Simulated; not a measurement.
PtSe2 in R-3m

Space group R-3m, hexagonal axes (No. 166); a = b = 3.750 Å, c = 19.668 Å, α = β = 90.00°, γ = 120.00°

| atom | site | symmetry | x | y | z |
|---|---|---|---|---|---|
| Pt | 3a | -3m | 0.0000 | 0.0000 | 0.0000 |
| Se | 6c | 3m | 0.0000 | 0.0000 | 0.2668 |

All Pt atoms are moved by 0.15 Å along [100], the rest is kept.

Task: Give the symmetry of the changed crystal and its independent sites.

Result: Monoclinic, point group 2 (order 2, from 12), Pearson symbol mS6. Sites in one of the equivalent settings:

Space group C2 (No. 5); a = 6.495 Å, b = 3.750 Å, c = 6.904 Å, α = γ = 90.00°, β = 108.27°

```
atom  site  symmetry       x       y       z
----  ----  --------  ------  ------  ------
Pt      2a         2  0.0000  0.9600  0.0000
Se      4c         1  0.2332  0.5000  0.1995
```

Cell and atoms are relaxed ones (PBE, not spin-polarised, no dispersion term). This is a model phase: the elements were set into a structure type, and it need not exist. Worked out with spglib and pymatgen to 0.01 Å.
